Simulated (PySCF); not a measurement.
PySCF job for CF3O3S, SMILES [O]S(=O)(=O)C(F)(F)F (connectivity only; charge and spin as stated), charge -1, multiplicity 1, PBE/def2-SVPD. The structure is a stationary point at PBE0-D3(BJ)/def2-SVPD. The spin state was assumed, not searched. The isomer is the one that the SMILES or the coordinates give; other isomers of the formula were not compared.

```python
import numpy as np
from pyscf import gto, scf, dft, lo
from pyscf.data import radii
from pyscf.prop.polarizability import rks as pol

mol = gto.M(
    atom='''
    O     1.24830640    0.72071004   -1.24063064
    S    -0.00000000   -0.00000000   -0.92362723
    O    -1.24830640    0.72071004   -1.24063064
    O     0.00000000   -1.44142007   -1.24063064
    C    -0.00000000   -0.00000000    0.94836048
    F     0.00000000    1.24495485    1.43937067
    F     1.07816252   -0.62247742    1.43937067
    F    -1.07816252   -0.62247742    1.43937068
    ''',
    basis='def2-SVPD',
    charge=-1,
    spin=0,
    symmetry=True,
    max_memory=1600,
    verbose=4,
)
mf = dft.RKS(mol, xc='pbe').density_fit(auxbasis='def2-universal-jkfit')
mf.grids.level = 3
mf.conv_tol = 1e-10
mf.max_cycle = 100
mf.kernel()
mf.analyze()

# [left out here: the lines that compute and print the populations, bond orders and multipoles]
```

Program output:

```
PySCF version 2.14.0

[INPUT] verbose = 4
[INPUT] num. atoms = 8
[INPUT] num. electrons = 74
[INPUT] charge = -1
[INPUT] spin (= nelec alpha-beta = 2S) = 0
[INPUT] symmetry True subgroup None
[INPUT] Mole.unit = angstrom
[INPUT] Symbol           X                Y                Z      unit          X                Y                Z       unit  Magmom
[INPUT]  1 O      1.248306400000   0.720710040000  -1.240630640000 AA    2.358957215542   1.361944590824  -2.344452131344 Bohr   0.0
[INPUT]  2 S      0.000000000000   0.000000000000  -0.923627230000 AA    0.000000000000   0.000000000000  -1.745402505891 Bohr   0.0
[INPUT]  3 O     -1.248306400000   0.720710040000  -1.240630640000 AA   -2.358957215542   1.361944590824  -2.344452131344 Bohr   0.0
[INPUT]  4 O      0.000000000000  -1.441420070000  -1.240630640000 AA    0.000000000000  -2.723889162751  -2.344452131344 Bohr   0.0
[INPUT]  5 C      0.000000000000   0.000000000000   0.948360480000 AA    0.000000000000   0.000000000000   1.792141574561 Bohr   0.0
[INPUT]  6 F      0.000000000000   1.244954850000   1.439370670000 AA    0.000000000000   2.352623703949   2.720016358032 Bohr   0.0
[INPUT]  7 F      1.078162520000  -0.622477420000   1.439370670000 AA    2.037431880571  -1.176311842526   2.720016358032 Bohr   0.0
[INPUT]  8 F     -1.078162520000  -0.622477420000   1.439370680000 AA   -2.037431880571  -1.176311842526   2.720016376929 Bohr   0.0

nuclear repulsion = 550.132382299821
point group symmetry = C3v, use subgroup Cs
symmetry origin: [0.00000000e+00 4.40073213e-09 5.17733217e-10]
symmetry axis x: [-1.30313240e-09  1.00000000e+00  3.89449099e-10]
symmetry axis y: [-1.46871239e-09 -3.89449101e-10  1.00000000e+00]
symmetry axis z: [1.0000000e+00 1.3031324e-09 1.4687124e-09]
num. orbitals of irrep A' = 111
num. orbitals of irrep A" = 74
number of shells = 73
number of NR pGTOs = 273
number of NR cGTOs = 185
basis = def2-SVPD
ecp = {}


[settings echo left out]
init E= -961.825157848205
[...]
MO #140 (A' #85), energy= 1.87597216052154 occ= 0
MO #141 (A' #86), energy= 1.8926776881205 occ= 0
MO #142 (A' #87), energy= 2.01668289040206 occ= 0
MO #143 (A" #56), energy= 2.03930389265744 occ= 0
MO #144 (A' #88), energy= 2.03930794256593 occ= 0
MO #145 (A' #89), energy= 2.06493331832194 occ= 0
MO #146 (A" #57), energy= 2.0649359897896 occ= 0
MO #147 (A' #90), energy= 2.12655397391075 occ= 0
MO #148 (A' #91), energy= 2.16966624738088 occ= 0
MO #149 (A" #58), energy= 2.16966812453464 occ= 0
MO #150 (A" #59), energy= 2.1996814080615 occ= 0
MO #151 (A' #92), energy= 2.19968757841212 occ= 0
MO #152 (A' #93), energy= 2.25199051455923 occ= 0
MO #153 (A' #94), energy= 2.41662310760523 occ= 0
MO #154 (A' #95), energy= 2.45598823128973 occ= 0
MO #155 (A" #60), energy= 2.45598847454605 occ= 0
MO #156 (A" #61), energy= 2.87800285826404 occ= 0
MO #157 (A" #62), energy= 2.94347205882629 occ= 0
MO #158 (A" #63), energy= 2.94356678028836 occ= 0
MO #159 (A' #96), energy= 2.94357127871754 occ= 0
MO #160 (A" #64), energy= 2.96952836517764 occ= 0
MO #161 (A' #97), energy= 2.96952945261834 occ= 0
MO #162 (A' #98), energy= 2.97295884142525 occ= 0
MO #163 (A" #65), energy= 2.98126536418388 occ= 0
MO #164 (A' #99), energy= 2.98126778887011 occ= 0
MO #165 (A' #100), energy= 3.00529285202681 occ= 0
MO #166 (A' #101), energy= 3.1364041734614 occ= 0
MO #167 (A" #66), energy= 3.13640433119551 occ= 0
MO #168 (A" #67), energy= 3.2858393652999 occ= 0
MO #169 (A' #102), energy= 3.36132476897284 occ= 0
MO #170 (A" #68), energy= 3.36132488480451 occ= 0
MO #171 (A' #103), energy= 3.36764435365999 occ= 0
MO #172 (A" #69), energy= 3.38157592699467 occ= 0
MO #173 (A" #70), energy= 3.39068853028205 occ= 0
MO #174 (A' #104), energy= 3.39069344380489 occ= 0
MO #175 (A' #105), energy= 3.44173031511565 occ= 0
MO #176 (A" #71), energy= 3.44910284430447 occ= 0
MO #177 (A' #106), energy= 3.44910440520778 occ= 0
MO #178 (A' #107), energy= 3.57752129533425 occ= 0
MO #179 (A' #108), energy= 3.59112204029305 occ= 0
MO #180 (A" #72), energy= 3.59112393296345 occ= 0
MO #181 (A' #109), energy= 3.70972219438612 occ= 0
MO #182 (A" #73), energy= 3.70972467668249 occ= 0
MO #183 (A' #110), energy= 3.79482916090978 occ= 0
MO #184 (A" #74), energy= 4.04477175417748 occ= 0
MO #185 (A' #111), energy= 4.04477302445628 occ= 0
 ** Mulliken pop on meta-lowdin orthogonal AOs  **
 ** Mulliken pop  **
pop of  0 O 1s            1.99993
pop of  0 O 2s            1.80315
pop of  0 O 3s            0.01210
pop of  0 O 4s            0.00343
pop of  0 O 2px           1.54435
pop of  0 O 2py           1.70956
pop of  0 O 2pz           1.73351
pop of  0 O 3px           0.00429
pop of  0 O 3py           0.00790
pop of  0 O 3pz           0.01067
pop of  0 O 4px           0.00120
pop of  0 O 4py           0.00101
pop of  0 O 4pz           0.00100
pop of  0 O 3dxy          0.00629
pop of  0 O 3dyz          0.00211
pop of  0 O 3dz^2         0.00242
pop of  0 O 3dxz          0.00459
pop of  0 O 3dx2-y2       0.00509
pop of  0 O 4dxy          0.00142
pop of  0 O 4dyz          0.00109
pop of  0 O 4dz^2         0.00127
pop of  0 O 4dxz          0.00106
pop of  0 O 4dx2-y2       0.00144
pop of  1 S 1s            1.99999
pop of  1 S 2s            1.99969
pop of  1 S 3s            1.10762
pop of  1 S 4s            0.01620
pop of  1 S 5s            0.00183
pop of  1 S 2px           1.99983
pop of  1 S 2py           1.99983
pop of  1 S 2pz           1.99985
pop of  1 S 3px           0.85263
pop of  1 S 3py           0.85263
pop of  1 S 3pz           1.02006
pop of  1 S 4px           0.01675
pop of  1 S 4py           0.01675
pop of  1 S 4pz           0.01052
pop of  1 S 5px           0.00646
pop of  1 S 5py           0.00646
pop of  1 S 5pz           0.00325
pop of  1 S 3dxy          0.04465
pop of  1 S 3dyz          0.03786
pop of  1 S 3dz^2         0.04252
pop of  1 S 3dxz          0.03786
pop of  1 S 3dx2-y2       0.04465
pop of  1 S 4dxy          0.00470
pop of  1 S 4dyz          0.00408
pop of  1 S 4dz^2         0.00407
pop of  1 S 4dxz          0.00408
pop of  1 S 4dx2-y2       0.00470
pop of  2 O 1s            1.99993
pop of  2 O 2s            1.80315
pop of  2 O 3s            0.01210
pop of  2 O 4s            0.00343
pop of  2 O 2px           1.54435
pop of  2 O 2py           1.70956
pop of  2 O 2pz           1.73351
pop of  2 O 3px           0.00429
pop of  2 O 3py           0.00790
pop of  2 O 3pz           0.01067
pop of  2 O 4px           0.00120
pop of  2 O 4py           0.00101
pop of  2 O 4pz           0.00100
pop of  2 O 3dxy          0.00629
pop of  2 O 3dyz          0.00211
pop of  2 O 3dz^2         0.00242
pop of  2 O 3dxz          0.00459
pop of  2 O 3dx2-y2       0.00509
pop of  2 O 4dxy          0.00142
pop of  2 O 4dyz          0.00109
pop of  2 O 4dz^2         0.00127
pop of  2 O 4dxz          0.00106
pop of  2 O 4dx2-y2       0.00144
pop of  3 O 1s            1.99993
pop of  3 O 2s            1.80315
pop of  3 O 3s            0.01210
pop of  3 O 4s            0.00343
pop of  3 O 2px           1.79216
pop of  3 O 2py           1.46175
pop of  3 O 2pz           1.73351
pop of  3 O 3px           0.00971
pop of  3 O 3py           0.00249
pop of  3 O 3pz           0.01067
pop of  3 O 4px           0.00092
pop of  3 O 4py           0.00130
pop of  3 O 4pz           0.00100
pop of  3 O 3dxy          0.00449
pop of  3 O 3dyz          0.00583
pop of  3 O 3dz^2         0.00242
pop of  3 O 3dxz          0.00087
pop of  3 O 3dx2-y2       0.00689
pop of  3 O 4dxy          0.00145
pop of  3 O 4dyz          0.00104
pop of  3 O 4dz^2         0.00127
pop of  3 O 4dxz          0.00111
pop of  3 O 4dx2-y2       0.00141
pop of  4 C 1s            1.99983
pop of  4 C 2s            0.97634
pop of  4 C 3s            0.01267
pop of  4 C 4s            0.00197
pop of  4 C 2px           0.68993
pop of  4 C 2py           0.68993
pop of  4 C 2pz           1.03901
pop of  4 C 3px           0.01406
pop of  4 C 3py           0.01406
pop of  4 C 3pz           0.00781
pop of  4 C 3dxy          0.00587
pop of  4 C 3dyz          0.00596
pop of  4 C 3dz^2         0.00852
pop of  4 C 3dxz          0.00596
pop of  4 C 3dx2-y2       0.00587
pop of  4 C 4dxy          0.00146
pop of  4 C 4dyz          0.00320
pop of  4 C 4dz^2         0.00141
pop of  4 C 4dxz          0.00320
pop of  4 C 4dx2-y2       0.00146
pop of  5 F 1s            1.99995
pop of  5 F 2s            1.82954
pop of  5 F 3s            0.00589
pop of  5 F 4s            0.00215
pop of  5 F 2px           1.92620
pop of  5 F 2py           1.60247
pop of  5 F 2pz           1.87359
pop of  5 F 3px           0.00352
pop of  5 F 3py           0.00201
pop of  5 F 3pz           0.00506
pop of  5 F 4px           0.00088
pop of  5 F 4py           0.00050
pop of  5 F 4pz           0.00079
pop of  5 F 3dxy          0.00148
pop of  5 F 3dyz          0.00222
pop of  5 F 3dz^2         0.00103
pop of  5 F 3dxz          0.00041
pop of  5 F 3dx2-y2       0.00259
pop of  5 F 4dxy          0.00083
pop of  5 F 4dyz          0.00090
pop of  5 F 4dz^2         0.00102
pop of  5 F 4dxz          0.00106
pop of  5 F 4dx2-y2       0.00100
pop of  6 F 1s            1.99995
pop of  6 F 2s            1.82954
pop of  6 F 3s            0.00589
pop of  6 F 4s            0.00215
pop of  6 F 2px           1.68340
pop of  6 F 2py           1.84527
pop of  6 F 2pz           1.87358
pop of  6 F 3px           0.00239
pop of  6 F 3py           0.00314
pop of  6 F 3pz           0.00506
pop of  6 F 4px           0.00059
pop of  6 F 4py           0.00078
pop of  6 F 4pz           0.00079
pop of  6 F 3dxy          0.00231
pop of  6 F 3dyz          0.00086
pop of  6 F 3dz^2         0.00103
pop of  6 F 3dxz          0.00177
pop of  6 F 3dx2-y2       0.00176
pop of  6 F 4dxy          0.00095
pop of  6 F 4dyz          0.00102
pop of  6 F 4dz^2         0.00102
pop of  6 F 4dxz          0.00094
pop of  6 F 4dx2-y2       0.00087
pop of  7 F 1s            1.99995
pop of  7 F 2s            1.82954
pop of  7 F 3s            0.00589
pop of  7 F 4s            0.00215
pop of  7 F 2px           1.68340
pop of  7 F 2py           1.84527
pop of  7 F 2pz           1.87358
pop of  7 F 3px           0.00239
pop of  7 F 3py           0.00314
pop of  7 F 3pz           0.00506
pop of  7 F 4px           0.00059
pop of  7 F 4py           0.00078
pop of  7 F 4pz           0.00079
pop of  7 F 3dxy          0.00231
pop of  7 F 3dyz          0.00086
pop of  7 F 3dz^2         0.00103
pop of  7 F 3dxz          0.00177
pop of  7 F 3dx2-y2       0.00176
pop of  7 F 4dxy          0.00095
pop of  7 F 4dyz          0.00102
pop of  7 F 4dz^2         0.00102
pop of  7 F 4dxz          0.00094
pop of  7 F 4dx2-y2       0.00087
 [note: PySCF takes these on meta-Lowdin orbitals]
 ** Mulliken atomic charges  **
charge of    0O =     -0.85891
charge of    1S =      1.86048
charge of    2O =     -0.85891
charge of    3O =     -0.85891
charge of    4C =      0.51149
charge of    5F =     -0.26508
charge of    6F =     -0.26508
charge of    7F =     -0.26508

WARN: System has nonzero charge -1; the dipole moment is origin-dependent.
Location of origin: [0. 0. 0.]

Dipole moment(X, Y, Z, Debye):  0.00000, -0.00010,  4.19294
Mulliken charges [-0.751   1.2501 -0.751  -0.751   1.2902 -0.4291 -0.4291 -0.4291] spin [0. 0. 0. 0. 0. 0. 0. 0.]
lowdin charges [-0.5292  0.9042 -0.5292 -0.5292 -0.064  -0.0842 -0.0842 -0.0842] spin [0. 0. 0. 0. 0. 0. 0. 0.]
meta_lowdin charges [-0.8589  1.8605 -0.8589 -0.8589  0.5115 -0.2651 -0.2651 -0.2651] spin [0. 0. 0. 0. 0. 0. 0. 0.]
IAO charges [-0.9228  2.08   -0.9228 -0.9228  0.5137 -0.2751 -0.2751 -0.2751] spin [0. 0. 0. 0. 0. 0. 0. 0.]
bond order O1-S2: Mayer 1.348, Wiberg (Lowdin) 2.158
bond order O1-O3: Mayer 0.068, Wiberg (Lowdin) 0.384
bond order S2-O3: Mayer 1.348, Wiberg (Lowdin) 2.158
bond order O1-O4: Mayer 0.068, Wiberg (Lowdin) 0.384
bond order S2-O4: Mayer 1.348, Wiberg (Lowdin) 2.158
bond order O3-O4: Mayer 0.068, Wiberg (Lowdin) 0.384
bond order O1-C5: Mayer 0.070, Wiberg (Lowdin) 0.222
bond order S2-C5: Mayer 0.557, Wiberg (Lowdin) 0.663
bond order O3-C5: Mayer 0.070, Wiberg (Lowdin) 0.222
bond order O4-C5: Mayer 0.070, Wiberg (Lowdin) 0.222
bond order S2-F6: Mayer 0.046, Wiberg (Lowdin) 0.162
bond order C5-F6: Mayer 0.769, Wiberg (Lowdin) 1.611
bond order S2-F7: Mayer 0.046, Wiberg (Lowdin) 0.162
bond order C5-F7: Mayer 0.769, Wiberg (Lowdin) 1.611
bond order F6-F7: Mayer -0.009, Wiberg (Lowdin) 0.357
bond order S2-F8: Mayer 0.046, Wiberg (Lowdin) 0.162
bond order C5-F8: Mayer 0.769, Wiberg (Lowdin) 1.611
bond order F6-F8: Mayer -0.009, Wiberg (Lowdin) 0.357
bond order F7-F8: Mayer -0.009, Wiberg (Lowdin) 0.357
dipole / D [ 0.0000e+00 -1.0000e-04  4.1929e+00] traceless quadrupole (Buckingham) / D A [[ 8.5780e-01 -0.0000e+00  0.0000e+00]
 [-0.0000e+00  8.5780e-01 -2.0000e-04]
 [ 0.0000e+00 -2.0000e-04 -1.7156e+00]]
ESP charges [-0.5905  0.957  -0.5905 -0.5885  0.3395 -0.175  -0.176  -0.176 ]
Isotropic polarizability 56.5629650964
Polarizability anisotropy 3.1396186362
```

Self-consistency was reached.
